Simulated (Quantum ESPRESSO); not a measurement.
Field gradients of K3BiCl6 from a PBE PAW density (pw.x of a modified build of Quantum ESPRESSO, JTH datasets) with the all-electron reconstruction of Petrilli and co-workers, 25 Ha, k-mesh 4×4×4 through Γ:

```
BiK3Cl6
1.0
    0.00000     5.62050     5.62050
    5.62050     0.00000     5.62050
    5.62050     5.62050     0.00000
K Bi Cl
3 1 6
Direct
  0.75000   0.75000   0.75000
  0.25000   0.25000   0.25000
  0.50000   0.50000   0.50000
  0.00000   0.00000   0.00000
  0.76082   0.23918   0.23918
  0.23918   0.76082   0.76082
  0.23918   0.76082   0.23918
  0.76082   0.23918   0.76082
  0.23918   0.23918   0.76082
  0.76082   0.76082   0.23918
```
Geometry: a computed entry of the Materials Project; it was not checked against measured cells. It is K3BiCl6 in Fm-3m; whether this form has been observed was not checked. Stability against distortions was not tested.

Vzz is the sum of three terms, each taken along its main axis: the smooth valence density, the ions (nucleus and frozen core) with the augmentation charges of all other spheres, and the all-electron minus smooth density in the atom's own sphere. The split hangs on the datasets.  Cores are frozen. Against all-electron runs on small test molecules, this scheme's |Vzz| missed by −3 to −9 % on Cl.

| site | smooth valence density | ions and other spheres | own sphere | Vzz (a.u.) |
|---|---|---|---|---|
| Cl (atoms 5, 6, 7, 8, 9, 10) | -0.129 | 0.189 | ___ | ___ |

### Question
Fill in the missing entries.

### Answer

- Cl (atoms 5, 6, 7, 8, 9, 10), own sphere: 0.743
- Cl (atoms 5, 6, 7, 8, 9, 10), Vzz (a.u.): 0.803
